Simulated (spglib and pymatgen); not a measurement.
Space group Pm-3m (No. 221); a = b = c = 4.141 Å, α = β = γ = 90.00°

| atom | site | symmetry | x | y | z |
|---|---|---|---|---|---|
| Pr | 1a | m-3m | 0.0000 | 0.0000 | 0.0000 |
| B | 6f | 4m.m | 0.2001 | 0.5000 | 0.5000 |

### Question
Generate every atomic position in the conventional cell.

### Answer
7 atoms, in fractional coordinates:

```csv
atom,x,y,z
Pr,0.0000,0.0000,0.0000
B,0.2001,0.5000,0.5000
B,0.5000,0.2001,0.5000
B,0.5000,0.5000,0.2001
B,0.5000,0.5000,0.7999
B,0.5000,0.7999,0.5000
B,0.7999,0.5000,0.5000
```

Coordinates from mp-12762 of the Materials Project (computed, not measured). By spglib and pymatgen, symprec 0.01 Å.
